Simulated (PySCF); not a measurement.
Gas-phase reaction: 2 GaHCl2 = 2 GaCl + 2 Cl + H2

Method: PySCF energies plus ideal-gas RRHO corrections (1 bar). † marks an energy on the PBE0/def2-TZVP geometry and frequencies; other levels use their own. CCSD(T) freezes the core. 6-31G* has spherical d functions here. Open shells (unrestricted): Cl (multiplicity 2, electronic degeneracy 6); the rest are closed-shell singlets. Spin-orbit splitting is ignored; it lowers the true energy and changes the entropy of Cl. B3LYP is the form with VWN-RPA correlation. Ga: all electrons, no relativistic terms. GaHCl2: computed as isolated molecules; such fragments, hydroxides, amides, oligomers or adducts are transient or little studied in the gas. CCSD(T) isn't extrapolated to the basis-set limit; its ΔH°(298 K) is 621.1 kJ in def2-SVP and 646.0 kJ in def2-TZVPP. The harmonic model lacks anharmonicity and excited electronic states, which grow with temperature; levels with a mode under 35 cm⁻¹ are left out.

ΔH° and ΔS° at 298 K: B3LYP/def2-TZVP† 570 kJ, 347 J/K; CCSD(T)/def2-SVP† 621 kJ, 347 J/K; HF/6-31G* 477 kJ, 350 J/K; M06-2X/def2-TZVP† 661 kJ, 347 J/K.

Problem. With the heat capacities included, give log10 K (1 bar) at 500, 800, 1200, 1800, 2000 K from B3LYP/def2-TZVP†, CCSD(T)/def2-SVP†, HF/6-31G*, M06-2X/def2-TZVP†.

Solution. 
```json
[
 {"T (K)": "500", "B3LYP/def2-TZVP†": "-41.3", "CCSD(T)/def2-SVP†": "-46.7", "HF/6-31G*": "-31.5", "M06-2X/def2-TZVP†": "-50.9"},
 {"T (K)": "800", "B3LYP/def2-TZVP†": "-18.9", "CCSD(T)/def2-SVP†": "-22.3", "HF/6-31G*": "-12.7", "M06-2X/def2-TZVP†": "-24.9"},
 {"T (K)": "1200", "B3LYP/def2-TZVP†": "-6.6", "CCSD(T)/def2-SVP†": "-8.8", "HF/6-31G*": "-2.3", "M06-2X/def2-TZVP†": "-10.6"},
 {"T (K)": "1800", "B3LYP/def2-TZVP†": "1.6", "CCSD(T)/def2-SVP†": "0.1", "HF/6-31G*": "4.5", "M06-2X/def2-TZVP†": "-1.1"},
 {"T (K)": "2000", "B3LYP/def2-TZVP†": "3.2", "CCSD(T)/def2-SVP†": "1.9", "HF/6-31G*": "5.9", "M06-2X/def2-TZVP†": "0.8"}
]
```
